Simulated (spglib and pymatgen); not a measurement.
Film: LuInPd, P-62m (No. 189), a = b = 7.6226 Å, c = 3.7094 Å, α = β = 90.00°, γ = 120.00°.

Substrate: ZnO, P6₃mc (No. 186), a = b = 3.2373 Å, c = 5.2221 Å, α = β = 90.00°, γ = 120.00°; face (110).

**Question.** Find a small coincidence cell for low-index faces of LuInPd on ZnO (110), and its misfit.

**Answer.** One answer among several that fit: lattice matching after Zur and McGill, cells up to 250 Å², about 3 % in length and 1 % in angle, strain as put on the film; geometry alone, chemistry at the interface ignored.

| film face | film meshes | substrate meshes | area (Å²) | side 1 (Å) | side 2 (Å) | angle (°) | strain 1 (%) | strain 2 (%) |
|---|---|---|---|---|---|---|---|---|
| (001) | none | – | – | – | – | – | – | – |
| (100) | 6 | 6 | 175.7 | 11.21 | 15.67 | 90.0 | +0.8 | +2.8 |
| (110) | none | – | – | – | – | – | – | – |
| (101) | none | – | – | – | – | – | – | – |

ZnO: The structure is the DFT-relaxed one (GGA, GGA+U or r2SCAN) of Materials Project entry mp-2133.

The structure is the DFT-relaxed one (GGA, GGA+U or r2SCAN) of Materials Project entry mp-1079085. (spglib and pymatgen; tolerance 0.01 Å.)
